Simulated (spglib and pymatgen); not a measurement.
**ErCoNi: a form to analyse**

ErCoNi: orthorhombic, a = 4.9791 Å, b = 4.9934 Å, c = 7.1345 Å, α = 90.00°, β = 90.00°, γ = 90.00°.

Compute d for (023) and (3 -1 -1) and their interplanar angle.

d(023) = 1.722 Å, d(3 -1 -1) = 1.538 Å, angle between normals 111.6°; both lie in the zone [1 9 -6].

Give the spacings of the planes (-1 2 0) and (-2 3 1) and the angle between them.

d(-1 2 0) = 2.232 Å, d(-2 3 1) = 1.358 Å, angle between normals 13.1°; both lie in the zone [211].

Give the spacings of the planes (203) and (2 1 -2) and the angle between them.

d(203) = 1.720 Å, d(2 1 -2) = 1.890 Å, angle between normals 81.9°; both lie in the zone [-3 10 2].

Structure: Materials Project mp-1225599, relaxed with DFT. By spglib and pymatgen, symprec 0.01 Å.
